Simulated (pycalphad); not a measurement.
# Effect of Al content in Ti-Al

CALPHAD calculation (pycalphad, COST 507 light-alloy database (1999)), 1 atm. The data set is of 1999 and partly superseded. Amounts are mole fractions of atoms. Diffusion is slow at the low end, where real alloys seldom reach equilibrium.

```
alloy             liquidus (°C)  first solid  solidus (°C)  phases at 552 °C
----------------  -------------  -----------  ------------  ----------------
Ti-0.14Al (at.%)           1668       BCC_A2          1668       HCP_A3 1.00
Ti-0.4Al (at.%)            1669       BCC_A2          1669       HCP_A3 1.00
Ti-0.54Al (at.%)           1670       BCC_A2          1669       HCP_A3 1.00
Ti-0.81Al (at.%)           1671       BCC_A2          1670       HCP_A3 1.00
Ti-1.08Al (at.%)           1672       BCC_A2          1671       HCP_A3 1.00
Ti-2.16Al (at.%)           1675       BCC_A2          1674       HCP_A3 1.00
```

BCC_A2 is bcc; HCP_A3 is hcp.
